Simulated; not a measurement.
# What GeH2 (model cell, started as rutile) distorts into, part 2 of 2

Which phase does GeH2 (model cell, started as rutile) fall into along its unstable mode, and how much energy does it gain?

DFT PBEsol, scalar-relativistic, plane waves, PAW.

So far, highest frequency on the path or at a solved wavevector (cm⁻¹): step 2 (phonons on a q mesh) 1121. Also lowest frequency on the path (cm⁻¹): step 2 -829.

The structure was built from a prototype and need not be the compound's stable phase.

### 4. The mode frozen in, largest atomic shift 0.45 Å

The atoms are moved along the unstable eigenvector, the largest shift by 0.45 Å, with the cell fixed.

input.yaml

```yaml
crystal:
  lattice:
    - [4.3161536403, 0.0, 3.2501309717]
    - [4.3161536403, 0.0, -3.2501309717]
    - [0.0, 4.3161536403, 3.2501309717]
  atoms:
    - { symbol: Ge, position: [-0.000305674, 0.0, 0.000305674] }
    - { symbol: Ge, position: [0.500305674, 0.5, -0.000305674] }
    - { symbol: Ge, position: [0.25, 0.250305674, 0.500305674] }
    - { symbol: Ge, position: [0.75, 0.749694326, 0.499694326] }
    - { symbol: H, position: [-0.0583206454, 0.3781843745, 0.2993903112] }
    - { symbol: H, position: [0.5583206454, 0.7410696658, 0.3198637292] }
    - { symbol: H, position: [0.0787940633, 0.6218156255, 0.6801362708] }
    - { symbol: H, position: [0.4212059367, 0.2589303342, 0.7006096888] }
    - { symbol: H, position: [0.6281843745, 0.1712059367, 0.1801362708] }
    - { symbol: H, position: [-0.0089303342, 0.8287940633, 0.2006096888] }
    - { symbol: H, position: [0.8718156255, 0.3083206454, 0.7993903112] }
    - { symbol: H, position: [0.5089303342, 0.6916793546, 0.8198637292] }
kpoints:
  mp_grid: { grid: [8, 8, 8] }
hamiltonian:
  xc: pbesol
scf:
  occupations: { method: methfessel_paxton, width: 0.15 }
output:
  forces: true
  stress: true
  eigenvalues: true
```

Run with:

```bash
$ dft run input.yaml --threads 8 --pin off --max-ram 14336MiB --backend cpu --events-out ev --progress --plain --runs-dir out
```

Numbers of over 12 decimals in the logs are rounded to 6 here.

Log:

```text
[...]
Crystal: 12 atoms, lattice volume = 121.095 Å³
Basis set: ecut = 420 eV, 2323 PW (Γ), exchange–correlation on 80×80×80 points (8 copies of the dense FFT grid, shifted against one another)
Bands: 44, of which v1, the nominal top of the filled ones, is band 32 counted from 1 (31 counted from 0)
Symmetry: 8 space group operations
[...]
k-points: 59 of 512 (time reversal used)
[...]
k-point 0: bands = [... 28 lower, 2.4019, 2.4019, 3.6846, 4.9775, 7.8184, 8.3865, 9.0669, 9.6729, ... 7 higher]
  k-point 1: bands = [... 28 lower, 2.9055, 2.9882, 3.8550, 5.1953, 7.8443, 7.9433, 9.0331, 9.4131, ... 7 higher]
  k-point 2: bands = [... 28 lower, 3.7180, 3.9995, 4.2606, 5.7391, 7.2152, 7.8383, 8.2374, 9.6759, ... 7 higher]
  k-point 58: bands = [... 28 lower, 3.0849, 3.0849, 6.1162, 6.1162, 9.6553, 9.6553, 10.7798, 10.7798, ... 7 higher]
[key lines of the parts left out:]
SCF converged after 7 iterations
Free energy (F): -17134.046084 eV
Fermi energy:    6.615969 eV
P = ⅓ Tr σ = 6.6430 GPa (66.430 kbar)
```

Wall time 3.5 s (8 threads of Arm Neoverse V2, shared host); peak memory 0.62 GiB; 26 s of CPU time.

This step gave:

- pressure: 6.643 GPa
- gap on the k-mesh: 0.1973 eV
- energy from the undistorted cell: -45.80 meV/atom

The energy, extrapolated to zero smearing, is -45.80 meV/atom against the undistorted cell.

The run ends at a pressure of 6.64 GPa, with forces up to 0.58 eV/Å.

### 5. Energy along the mode, all amplitudes (two of the runs are shown above)

An imaginary frequency means negative curvature, so the energy should fall and then rise again as anharmonic terms take over.

Numbers from this step:

* depth at the lowest point sampled: 45.80 meV/atom
* largest atomic shift at that point: 0.45 Å

Table of energy from the parent by largest atomic shift:

| largest atomic shift (Å) | energy from the parent (meV/atom) |
| --- | --- |
| 0.000 | 0 |
| 0.040 | -1.00 |
| 0.080 | -3.79 |
| 0.140 | -11.1 |
| 0.220 | -24.1 |
| 0.320 | -40.8 |
| 0.450 | -45.8 |
| 0.600 | 15.8 |

Displacement at unit largest shift by atom:

| atom | x (Å) | y (Å) | z (Å) | size |
| --- | --- | --- | --- | --- |
| Ge1 | -0.003 | 0.003 | 0.000 | 0.004 |
| Ge2 | 0.003 | -0.003 | 0.000 | 0.004 |
| Ge3 | 0.003 | 0.003 | 0.000 | 0.004 |
| Ge4 | -0.003 | -0.003 | 0.000 | 0.004 |
| H5 | 0.098 | -0.098 | -0.990 | 1.000 |
| H6 | -0.098 | 0.098 | 0.990 | 1.000 |
| H7 | 0.098 | -0.098 | 0.990 | 1.000 |
| H8 | -0.098 | 0.098 | -0.990 | 1.000 |
| H9 | -0.098 | -0.098 | 0.990 | 1.000 |
| H10 | 0.098 | 0.098 | -0.990 | 1.000 |
| H11 | -0.098 | -0.098 | -0.990 | 1.000 |
| H12 | 0.098 | 0.098 | 0.990 | 1.000 |

The lowest of the steps tried is at 0.45 Å, 45.8 meV/atom below the parent; the bottom of the well need not coincide with a step.

### 6. Relaxing from the distorted cell

Starting from the lowest point found, all atoms and the cell are let go, so that strain and other modes of the same symmetry can join in.

input.yaml: that of step 4 with these lines changed.

```diff
@@ -28 +28,6 @@
   eigenvalues: true
+relax:
+  adjacent_minimum: "off"
+  f_tol: 0.002
+  max_steps: 120
+  cell: { stress_tol: 0.03 }
```

Log:

```text
[...]
Crystal: 12 atoms, lattice volume = 121.095 Å³
Basis set: ecut = 420 eV, 2323 PW (Γ), exchange–correlation on 80×80×80 points (8 copies of the dense FFT grid, shifted against one another)
Bands: 44, of which v1, the nominal top of the filled ones, is band 32 counted from 1 (31 counted from 0)
Symmetry: 8 space group operations
[...]
k-points: 59 of 512 (time reversal used)
[...]
SCF iter   1: F=—  HF=-17134.062160 eV  |F-HF|=—  |Δ(HF+E_count)|=         —  Δρ=6.83e-3  dr2=4.86e-2  ethr=1.77e-3  ⟨swp⟩=5.7  Hψ=10053  notcnv=0  defer=30
[...]
SCF iter   7: F=-17134.046084 eV  HF=-17134.046084 eV  |F-HF|=1.62e-9  |Δ(HF+E_count)|=   1.37e-8  S|Δr|=    0.00e0  Δρ=1.76e-6  dr2=2.85e-9  ethr=1.34e-10  ⟨swp⟩=4.0  Hψ=7289  notcnv=0
SCF 1 converged in 7 iterations: F = -17134.046084 eV  dr2 = 2.85e-9
[...]
relax step   1: F+E_penalty+E_count = -17134.04608424 eV  Δ(F+E_penalty+E_count) = +0.000e0 eV  max|allowed force component| = 4.130e-1 eV/Å  Δτ_max = 0.0000 Å  P = +6.643 GPa  Ω = 121.095 Å³  (7 SCF iters, dr2 threshold 1.00e-7 eV, accepted)
Crystal: 12 atoms, lattice volume = 128.465 Å³
Basis set: ecut = 420 eV, 2531 PW (Γ), exchange–correlation on 80×80×80 points (8 copies of the dense FFT grid, shifted against one another)
[...]
SCF iter   6: F=-17134.420121 eV  HF=-17134.420121 eV  |F-HF|=5.93e-8  |Δ(HF+E_count)|=   5.77e-7  S|Δr|=    0.00e0  Δρ=7.12e-6  dr2=7.09e-8  ethr=1.87e-9  ⟨swp⟩=6.1  Hψ=11017  notcnv=0
WARN: on these k-points the computed levels leave a gap of 0.4772 eV at the electron count, 3.2 widths of the methfessel_paxton smearing (0.1500 eV); against the step filling of these same bands (every level under the gap full, every level over it empty) smearing changes F+E_penalty+E_count by +0.107 meV and its σ→0 estimate by -0.088 meV; at least one of the two is larger in size than the energy tolerance (0.100 meV [...]
SCF 2 converged in 6 iterations: F = -17134.420121 eV  dr2 = 7.09e-8
[...]
relax step   2: F+E_penalty+E_count = -17134.42012111 eV  Δ(F+E_penalty+E_count) = -3.740e-1 eV  max|allowed force component| = 1.605e-1 eV/Å  Δτ_max = 0.0354 Å  P = +1.928 GPa  Ω = 128.465 Å³  energy of the carried Pulay correction = -5.904e-3 eV  (6 SCF iters, dr2 threshold 1.20e-6 eV, accepted)
Crystal: 12 atoms, lattice volume = 130.422 Å³
Basis set: ecut = 420 eV, 2563 PW (Γ), exchange–correlation on 80×80×80 points (8 copies of the dense FFT grid, shifted against one another)
[...]
SCF iter   5: F=-17134.556383 eV  HF=-17134.556383 eV  |F-HF|=3.94e-7  |Δ(HF+E_count)|=   1.16e-5  S|Δr|=    0.00e0  Δρ=2.44e-5  dr2=7.43e-7  ethr=1.87e-9  ⟨swp⟩=6.3  Hψ=11786  notcnv=0
SCF 3 converged in 5 iterations: F = -17134.556383 eV  dr2 = 7.43e-7
relax step   3: F+E_penalty+E_count = -17134.55638340 eV  Δ(F+E_penalty+E_count) = -1.363e-1 eV  max|allowed force component| = 1.096e-1 eV/Å  Δτ_max = 0.0663 Å  P = -0.294 GPa  Ω = 130.422 Å³  energy of the carried Pulay correction = -7.413e-3 eV  (5 SCF iters, dr2 threshold 1.20e-6 eV, accepted)
[... from here on, the SCF cycles and remarks between the steps are left out ...]
relax step   4: F+E_penalty+E_count = -17134.60683464 eV  Δ(F+E_penalty+E_count) = -5.045e-2 eV  max|allowed force component| = 1.565e-1 eV/Å  Δτ_max = 0.1078 Å  P = +0.970 GPa  Ω = 127.862 Å³  energy of the carried Pulay correction = -5.433e-3 eV  (7 SCF iters, dr2 threshold 1.20e-6 eV, accepted)
relax step   5: F+E_penalty+E_count = -17134.62621689 eV  Δ(F+E_penalty+E_count) = -1.938e-2 eV  max|allowed force component| = 2.989e-2 eV/Å  Δτ_max = 0.0463 Å  P = -0.302 GPa  Ω = 129.176 Å³  energy of the carried Pulay correction = -6.455e-3 eV  (5 SCF iters, dr2 threshold 1.20e-6 eV, accepted)
relax step   6: F+E_penalty+E_count = -17134.62886120 eV  Δ(F+E_penalty+E_count) = -2.644e-3 eV  max|allowed force component| = 1.276e-2 eV/Å  Δτ_max = 0.0082 Å  P = -0.026 GPa  Ω = 128.507 Å³  energy of the carried Pulay correction = -5.936e-3 eV  (5 SCF iters, dr2 threshold 5.41e-7 eV, accepted)
relax step   7: F+E_penalty+E_count = -17134.62950971 eV  Δ(F+E_penalty+E_count) = -6.485e-4 eV  max|allowed force component| = 1.671e-3 eV/Å  Δτ_max = 0.0038 Å  P = -0.015 GPa  Ω = 128.265 Å³  energy of the carried Pulay correction = -5.748e-3 eV  (5 SCF iters, dr2 threshold 3.86e-8 eV, accepted)
relax step   8: F+E_penalty+E_count = -17134.62971226 eV  Δ(F+E_penalty+E_count) = -2.025e-4 eV  max|allowed force component| = 1.669e-3 eV/Å  Δτ_max = 0.0027 Å  P = +0.021 GPa  Ω = 128.004 Å³  energy of the carried Pulay correction = -5.545e-3 eV  (7 SCF iters, accepted)
relax step   9: F+E_penalty+E_count = -17134.65380751 eV  Δ(F+E_penalty+E_count) = -2.410e-2 eV  max|allowed force component| = 2.001e-3 eV/Å  Δτ_max = 0.0000 Å  P = +0.258 GPa  Ω = 128.004 Å³  stress off target by 6.56e-1 GPa  SCF on the basis re-selected at this cell (its energy is not comparable with the rows above)  (7 SCF iters)
relax step  10: F+E_penalty+E_count = -17134.65607909 eV  Δ(F+E_penalty+E_count) = -2.272e-3 eV  max|allowed force component| = 2.238e-3 eV/Å  Δτ_max = 0.0079 Å  P = +0.049 GPa  Ω = 128.642 Å³  energy of the carried Pulay correction = -4.775e-4 eV  (4 SCF iters, dr2 threshold 1.08e-6 eV, accepted)
relax step  11: F+E_penalty+E_count = -17134.65620867 eV  Δ(F+E_penalty+E_count) = -1.296e-4 eV  max|allowed force component| = 1.077e-2 eV/Å  Δτ_max = 0.0084 Å  P = +0.083 GPa  Ω = 128.693 Å³  energy of the carried Pulay correction = -5.031e-4 eV  (5 SCF iters, dr2 threshold 5.16e-8 eV, accepted)
relax step  12: F+E_penalty+E_count = -17134.65622437 eV  Δ(F+E_penalty+E_count) = -1.570e-5 eV  max|allowed force component| = 4.736e-4 eV/Å  Δτ_max = 0.0024 Å  P = -0.000 GPa  Ω = 128.792 Å³  energy of the carried Pulay correction = -5.847e-4 eV  (5 SCF iters, dr2 threshold 2.67e-8 eV, accepted)
[...]
SCF iter   7: F=-17134.656883 eV  HF=-17134.656883 eV  |F-HF|=0.00e0  |Δ(HF+E_count)|=  1.46e-11  S|Δr|=    0.00e0  Δρ=4.19e-8  dr2=3.07e-12  ethr=1.00e-12  ⟨swp⟩=4.1  Hψ=7381  notcnv=0
SCF 13 converged in 7 iterations: F = -17134.656883 eV  dr2 = 3.07e-12
relax step  13: F+E_penalty+E_count = -17134.65688293 eV  Δ(F+E_penalty+E_count) = -6.586e-4 eV  max|allowed force component| = 4.921e-4 eV/Å  Δτ_max = 0.0000 Å  P = -0.003 GPa  Ω = 128.792 Å³  stress off target by 5.64e-3 GPa  SCF on the basis re-selected at this cell (its energy is not comparable with the rows above)  (7 SCF iters)
[...]
SCF converged after 7 iterations
[...]
Free energy (F): -17134.656883 eV
[...]
Internal energy: -17134.659834 eV  (E = F + TS)
E sigma→0 (E₀):  -17134.657621 eV
Entropy (-TS):   0.002951 eV (0.246 meV/atom)
Fermi energy:    5.602373 eV
[...]
--- Forces (eV/Å), atoms counted from 1 ---
  atom   1  Ge    -0.00030757     0.00030757     0.00000000
  atom   2  Ge     0.00030757    -0.00030757     0.00000000
  atom   3  Ge     0.00030757     0.00030757     0.00000000
  atom   4  Ge    -0.00030757    -0.00030757    -0.00000000
  atom   5  H      0.00028374     0.00043067    -0.00049206
  atom   6  H      0.00043067     0.00028374     0.00049206
  atom   7  H     -0.00043067    -0.00028374     0.00049206
  atom   8  H     -0.00028374    -0.00043067    -0.00049206
  atom   9  H      0.00043067    -0.00028374     0.00049206
  atom  10  H      0.00028374    -0.00043067    -0.00049206
  atom  11  H     -0.00028374     0.00043067    -0.00049206
  atom  12  H     -0.00043067     0.00028374     0.00049206
  max |Σ_I F_I| component: 6.13e-17 eV/Å
--- Stress (GPa, compression-positive) ---
       -0.001662      -0.000000       0.000000
       -0.000000      -0.001662       0.000000
       -0.000000       0.000000      -0.005643
  P = ⅓ Tr σ = -0.0030 GPa (-0.030 kbar)
--- Band table (eV; the first three rows and the last of 59) ---
  k-point 0: bands = [... 28 lower, 1.8047, 2.4257, 2.4257, 3.9543, 5.1071, 8.2889, 8.8033, 9.2323, ... 8 higher]
  k-point 1: bands = [... 28 lower, 2.0484, 2.7303, 2.8717, 4.2395, 5.3512, 8.0505, 8.5470, 9.0045, ... 8 higher]
  k-point 2: bands = [... 28 lower, 2.6556, 3.5203, 3.6299, 4.8810, 6.0489, 7.3952, 7.4121, 8.1799, ... 8 higher]
  k-point 58: bands = [... 28 lower, 3.3214, 3.3214, 4.9224, 4.9224, 7.4524, 7.4524, 9.6260, 9.6260, ... 8 higher]
--- Relaxed structure (11 steps of the walk, 11 accepted, 2 SCFs on fresh bases) ---
  F+E_penalty+E_count = -17134.65688293 eV   max|allowed force component| = 4.921e-4 eV/Å   (the final SCF, on the basis selected at the relaxed cell)
  cell:  # Å, volume = 128.7915 Å³
    - [4.155515, 0, 3.729131]
    - [4.155515, 0, -3.729131]
    - [0, 4.155515, 3.729131]
  atoms:
    - { symbol: Ge, position: [0.014003, 0, -0.014003] }
    - { symbol: Ge, position: [0.485997, 0.500000, 0.014003] }
    - { symbol: Ge, position: [0.250000, 0.235997, 0.485997] }
    - { symbol: Ge, position: [0.750000, 0.764003, 0.514003] }
    - { symbol: H, position: [-0.054271, 0.401772, 0.271141] }
    - { symbol: H, position: [0.554271, 0.716870, 0.347501] }
    - { symbol: H, position: [0.130631, 0.598228, 0.652499] }
    - { symbol: H, position: [0.369369, 0.283130, 0.728859] }
    - { symbol: H, position: [0.651772, 0.119369, 0.152499] }
    - { symbol: H, position: [-0.033130, 0.880631, 0.228859] }
    - { symbol: H, position: [0.848228, 0.304271, 0.771141] }
    - { symbol: H, position: [0.533130, 0.695729, 0.847501] }
```

Wall time 49 s (8 threads); peak memory 0.72 GiB; 6.2 min of CPU time.

Relaxation path:

| step | energy less that of the first step (eV) | largest force component (eV/Å) | pressure (GPa) | volume (Å³) |
| --- | --- | --- | --- | --- |
| 1 | 0.0000 | 0.4130 | 6.64 | 121.09 |
| 2 | -0.3740 | 0.1605 | 1.93 | 128.47 |
| 3 | -0.5103 | 0.1096 | -0.29 | 130.42 |
| 4 | -0.5608 | 0.1565 | 0.97 | 127.86 |
| 5 | -0.5801 | 0.0299 | -0.30 | 129.18 |
| 6 | -0.5828 | 0.0128 | -0.03 | 128.51 |
| 7 | -0.5834 | 0.0017 | -0.01 | 128.27 |
| 8 | -0.5836 | 0.0017 | 0.02 | 128.00 |
| 9* | -0.6077 | 0.0020 | 0.26 | 128.00 |
| 10 | -0.6100 | 0.0022 | 0.05 | 128.64 |
| 11 | -0.6101 | 0.0108 | 0.08 | 128.69 |
| 12 | -0.6101 | 0.0005 | 0.00 | 128.79 |
| 13* | -0.6108 | 0.0005 | 0.00 | 128.79 |

Relaxation steps marked * repeat the geometry before them on a plane-wave basis chosen anew for their cell, so energy and pressure can jump there.

Forces are held to the 8 operations that the run works with; a distortion that breaks them can't arise in this run.

| cell as run | before | after | change |
| --- | --- | --- | --- |
| a (Å) | 5.403 | 5.583 | +3.3 % |
| b (Å) | 5.403 | 5.583 | +3.3 % |
| c (Å) | 5.403 | 5.583 | +3.3 % |
| α (°) | 111.21 | 116.49 | +4.7 % |
| β (°) | 68.79 | 63.51 | -7.7 % |
| γ (°) | 73.96 | 83.81 | +13.3 % |
| volume (Å³/atom) | 10.09 | 10.73 | +6.4 % |

The atoms that moved most (Å, as changes of fractional coordinates times the final cell):

| atom | dx | dy | dz | length |
| --- | --- | --- | --- | --- |
| H11 | -0.115 | -0.117 | -0.178 | 0.242 |
| H6 | -0.117 | 0.115 | 0.178 | 0.242 |
| H7 | 0.117 | -0.115 | 0.178 | 0.242 |
| H5 | 0.115 | -0.117 | -0.178 | 0.242 |
| H9 | -0.117 | -0.115 | 0.178 | 0.242 |
| H12 | 0.117 | 0.115 | 0.178 | 0.242 |
| H8 | -0.115 | 0.117 | -0.178 | 0.242 |
| H10 | 0.115 | 0.117 | -0.178 | 0.242 |

The relaxed structure:

```xyz
12
Lattice="4.1555 0.0000 3.7291 4.1555 0.0000 -3.7291 0.0000 4.1555 3.7291" Properties=species:S:1:pos:R:3 pbc="T T T"
Ge    0.0582   -0.0582    0.0000
Ge    4.0973    0.0582    0.0000
Ge    2.0196    2.0196    1.8646
Ge    6.2915    2.1359    1.8646
H     1.4440    1.1267   -0.6895
H     5.2822    1.4440    0.6895
H     3.0288    2.7115    0.6895
H     2.7115    3.0288    3.0396
H     3.2045    0.6337    2.5541
H     3.5218    0.9510   -2.5541
H     4.7892    3.2045    4.9042
H     5.1065    3.5218    2.5541
```

Numbers from this step:

```yaml
pressure: -0.002989 GPa
volume_per_atom: 10.73 Å³
gap_on_the_k_mesh: 0 eV
```

The distorted start has space group I-42d; the relaxation ends in I-42d.

### 7. Results

```
unstable mode of the parent                                                      : q = (-0.5, -0.5, -0.5), 786i cm⁻¹
depth at the lowest point sampled                                                : 45.8 meV/atom
largest atomic shift at that point                                               : 0.45 Å
space group reached (within 0.01 Å)                                              : I-42d
energy gained over the parent (first relaxation, on the mesh of the frozen mode) : 96.7 meV/atom
volume per atom, phase reached                                                   : 10.7 Å³
```

Along this mode the structure falls into I-42d, 96.7 meV/atom below the parent. At the parent's cell the well is 45.80 meV/atom deep on the steps tried, with its lowest point at a shift of 0.45 Å. Relaxing atoms and cell changes the gain by +50.92 meV/atom against the lowest step (energies at zero smearing). The modes of the phase reached were not computed on this path. Of the 6 patterns followed to their end from this parent, this one ends 24.5 meV/atom above the lowest, P4_12_12. Each path keeps the symmetry of its pattern, so a lower phase may lie along a pattern not tried. The q mesh stands for a supercell only 6.5 Å across, so branches between the solved wavevectors are rough. With no gap, or one that is small against the smearing, the frequencies hang on the k mesh and the smearing, most of all near Kohn anomalies. The starting cell was built on a prototype and not taken from a measurement, so the phase need not exist.

[Logs are printed without paths, hosts, clocks, repeated set-up lines and the standing remarks that a program may print on its own settings, such as how far it seeks lower states.]

[Hosts, paths, dates, database ids (printed as entryN), source tags and the programs' standing remarks are cut or masked in the printed files.]
